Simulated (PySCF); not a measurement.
Gas-phase reaction: 3 PH₃ + c-Si₃H₆ ⇌ 3 H₃SiPH₂

Method: PySCF energies plus ideal-gas RRHO corrections (1 bar). † marks an energy on the PBE0/def2-TZVP geometry and frequencies; other levels use their own. 6-31G* has spherical d functions here. All species are closed-shell singlets. c-Si₃H₆: computed as isolated molecules; such fragments, hydroxides, amides, oligomers or adducts are transient or little studied in the gas.

PBE0/def2-TZVP gives ΔH°(298 K) = -173 kJ.

Q: What do PBE/def2-SVP, BLYP/def2-TZVP†, HF/6-31G* give?

A: PBE/def2-SVP: -157 kJ; BLYP/def2-TZVP†: -165 kJ; HF/6-31G*: -201 kJ. For scale, ΔH°(298 K) is -173 kJ at this level, -189 kJ at ωB97M-V/def2-TZVP†, and runs from -351 to -157 kJ over the 20 levels computed († marks an energy on the PBE0/def2-TZVP geometry).
